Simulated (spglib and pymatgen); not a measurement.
```cif
data_Ba2Co2Nd4O10
_chemical_formula_sum 'Ba2 Nd4 Co2 O10'
_space_group_name_H-M_alt 'Immm'
_space_group_IT_number 71
_space_group_name_Hall '-I 2 2'
_cell_length_a 3.80930
_cell_length_b 5.96900
_cell_length_c 11.85906
_cell_angle_alpha 90.000
_cell_angle_beta 90.000
_cell_angle_gamma 90.000
loop_
_atom_site_label
_atom_site_type_symbol
_atom_site_symmetry_multiplicity
_atom_site_Wyckoff_symbol
_atom_site_fract_x
_atom_site_fract_y
_atom_site_fract_z
_atom_site_occupancy
Ba1 Ba 2 a 0.00000 0.00000 0.00000 1
Nd1 Nd 4 j 0.00000 0.50000 0.20262 1
Co1 Co 2 c 0.00000 0.00000 0.50000 1
O1 O 8 l 0.00000 0.24277 0.35426 1
O2 O 2 d 0.00000 0.50000 0.00000 1
```

Problem. Which lines does a powder of this crystal give with Cu Kα1 radiation (λ = 1.54056 Å)?

Solution. Simulated powder pattern, Cu Kα1, λ = 1.54056 Å (kinematic, ideal powder, no thermal factors, no anomalous dispersion; the 30 strongest lines at most, above 1 %, up to 2θ = 90°):

```json
[
 {"2θ (°)": "24.52", "d (Å)": "3.627", "I/Imax (%)": "8.9", "hkl": "(101)"},
 {"2θ (°)": "27.03", "d (Å)": "3.296", "I/Imax (%)": "34", "hkl": "(013)"},
 {"2θ (°)": "27.76", "d (Å)": "3.211", "I/Imax (%)": "4.6", "hkl": "(110)"},
 {"2θ (°)": "29.91", "d (Å)": "2.985", "I/Imax (%)": "31", "hkl": "(020)"},
 {"2θ (°)": "30.12", "d (Å)": "2.965", "I/Imax (%)": "11", "hkl": "(004)"},
 {"2θ (°)": "31.66", "d (Å)": "2.824", "I/Imax (%)": "100", "hkl": "(112)"},
 {"2θ (°)": "39.05", "d (Å)": "2.305", "I/Imax (%)": "14", "hkl": "(121)"},
 {"2θ (°)": "40.91", "d (Å)": "2.204", "I/Imax (%)": "7.8", "hkl": "(015)"},
 {"2θ (°)": "42.96", "d (Å)": "2.103", "I/Imax (%)": "17", "hkl": "(024)"},
 {"2θ (°)": "44.84", "d (Å)": "2.020", "I/Imax (%)": "8.4", "hkl": "(123)"},
 {"2θ (°)": "44.99", "d (Å)": "2.013", "I/Imax (%)": "16", "hkl": "(105)"},
 {"2θ (°)": "45.87", "d (Å)": "1.977", "I/Imax (%)": "5.0", "hkl": "(006)"},
 {"2θ (°)": "47.71", "d (Å)": "1.905", "I/Imax (%)": "14", "hkl": "(200)"},
 {"2θ (°)": "51.37", "d (Å)": "1.777", "I/Imax (%)": "5.5", "hkl": "(033)"},
 {"2θ (°)": "54.22", "d (Å)": "1.690", "I/Imax (%)": "22", "hkl": "(132)"},
 {"2θ (°)": "54.97", "d (Å)": "1.669", "I/Imax (%)": "16", "hkl": "(125)"},
 {"2θ (°)": "55.69", "d (Å)": "1.649", "I/Imax (%)": "9.3", "hkl": "(213)"},
 {"2θ (°)": "56.41", "d (Å)": "1.630", "I/Imax (%)": "5.2", "hkl": "(017)"},
 {"2θ (°)": "57.34", "d (Å)": "1.606", "I/Imax (%)": "10", "hkl": "(220)"},
 {"2θ (°)": "62.15", "d (Å)": "1.492", "I/Imax (%)": "6.1", "hkl": "(040)"},
 {"2θ (°)": "66.13", "d (Å)": "1.412", "I/Imax (%)": "8.6", "hkl": "(224)"},
 {"2θ (°)": "69.82", "d (Å)": "1.346", "I/Imax (%)": "8.8", "hkl": "(118)"},
 {"2θ (°)": "72.71", "d (Å)": "1.299", "I/Imax (%)": "4.1", "hkl": "(233)"},
 {"2θ (°)": "76.93", "d (Å)": "1.238", "I/Imax (%)": "4.3", "hkl": "(217)"},
 {"2θ (°)": "78.64", "d (Å)": "1.216", "I/Imax (%)": "7.3", "hkl": "(312)"},
 {"2θ (°)": "79.96", "d (Å)": "1.199", "I/Imax (%)": "5.8", "hkl": "(145)"},
 {"2θ (°)": "81.95", "d (Å)": "1.175", "I/Imax (%)": "5.4", "hkl": "(240)"},
 {"2θ (°)": "85.50", "d (Å)": "1.135", "I/Imax (%)": "5.1", "hkl": "(138)"},
 {"2θ (°)": "87.03", "d (Å)": "1.119", "I/Imax (%)": "5.7", "hkl": "(152)"},
 {"2θ (°)": "88.68", "d (Å)": "1.102", "I/Imax (%)": "4.5", "hkl": "(0 2 10)"}
]
```

The structure is the DFT-relaxed one (GGA, GGA+U or r2SCAN) of Materials Project entry mp-19118. By spglib and pymatgen, symprec 0.01 Å.
